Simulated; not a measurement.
A set of related cells and their size of the site moment on Ni.

Cell A: a sheet of composition Ni2 laid out as a (111) plane of Ni (fcc, Fm-3m), 2 atoms, hexagonal cell of 2.49 Å (5.4 Å²), symmetry P-3m1, 2.0 Å thick under 16 Å of vacuum, in-plane vectors held at the crystal's; planes from bottom to top: Ni × 2; all atoms within 0.5 Å of the crystal's sites, so no reconstruction; a model cell; spin state with PBE: parallel moments, net moment 1.4 μB a cell, k-point mesh 21×21×1.
```yaml
crystal:
  lattice:
    - [2.48957, 0.00000, 0.00000]
    - [1.24478, 2.15603, 0.00000]
    - [0.00000, 0.00000, 18.03272]
  atoms:
    - { symbol: Ni, position: [0.66667, 0.66667, 0.44516] }
    - { symbol: Ni, position: [0.00000, 0.00000, 0.55484] }
```

Cell B: a slab of Ni (fcc, Fm-3m) cut along (111), 4 atoms, hexagonal cell of 2.49 Å (5.4 Å²), symmetry P-3m1, 6.0 Å thick under 16 Å of vacuum, in-plane vectors held at the crystal's; planes from bottom to top: Ni × 4; all atoms within 0.5 Å of the crystal's sites, so no reconstruction; spin state with PBE: parallel moments, net moment 2.7 μB a cell, k-point mesh 21×21×1.
```
CELL_PARAMETERS angstrom
      2.48957     0.00000     0.00000
      1.24478     2.15603     0.00000
      0.00000     0.00000    22.09817
ATOMIC_POSITIONS crystal
  Ni 0.00000 0.00000 0.36337
  Ni 0.33333 0.33333 0.45410
  Ni 0.66667 0.66667 0.54590
  Ni 0.00000 0.00000 0.63663
```

Cell C: a slab of Ni (fcc, Fm-3m) cut along (111), 8 atoms, hexagonal cell of 2.49 Å (5.4 Å²), symmetry P-3m1, 14.2 Å thick under 16 Å of vacuum, in-plane vectors held at the crystal's; planes from bottom to top: Ni × 8; all atoms within 0.5 Å of the crystal's sites, so no reconstruction; spin state with PBE: parallel moments, net moment 5.2 μB a cell, k-point mesh 21×21×1.
```xyz
8
Lattice="2.4896 0.0000 0.0000 1.2448 2.1560 0.0000 0.0000 0.0000 30.2291" Properties=species:S:1:pos:R:3 pbc="T T T"
Ni     2.4896     1.4374     8.0294
Ni     0.0000     0.0000    10.0339
Ni     1.2448     0.7187    12.0648
Ni     2.4896     1.4374    14.0979
Ni     0.0000     0.0000    16.1312
Ni     1.2448     0.7187    18.1642
Ni     2.4896     1.4374    20.1951
Ni     0.0000     0.0000    22.1997
```

Cell D: Ni (fcc, Fm-3m), 1 atom in the cell; spin state with PBE: net moment 0.6 μB a cell, k-point mesh 30×30×30 on the run's own vectors.
```
CELL_PARAMETERS angstrom
      0.00000     1.76030     1.76030
      1.76030     0.00000     1.76030
      1.76030     1.76030     0.00000
ATOMIC_POSITIONS crystal
  Ni 0.00000 0.00000 0.00000
```

All numbers come from an electronic-structure code, plane waves with PAW, the program's default PAW set, cutoff 420 eV, 500 eV for r2SCAN. The structures are at rest with PBE, within the held lattices; other levels are single points on them. Neutral cells; Fermi-Dirac smearing of at most 0.10 eV in the solids, energies taken to zero width. The lattices are those relaxed with PBE or held as stated, so at other levels the solids can be strained, which adds to the spread. The structures are the rest points that the relaxations reached, not proven lowest. Spin states are those reached from the starting moments, not proven ground states. Values are for these cell sizes. A dispersion term ran beside these levels; it doesn't touch the electrons. Spin density integrated in a sphere around each atom; mean over the atoms, with the range where they differ.

Values (μB):

```
cell                  PBE               r2SCAN
----  -------------------  -------------------
A                    0.74                 0.91
B                    0.71  0.85 (0.83 to 0.87)
C     0.69 (0.66 to 0.71)  0.83 (0.80 to 0.87)
D                    0.67                 0.81
```

With PBE the value is lowest for D and highest for A. With r2SCAN the value is lowest for D and highest for A.
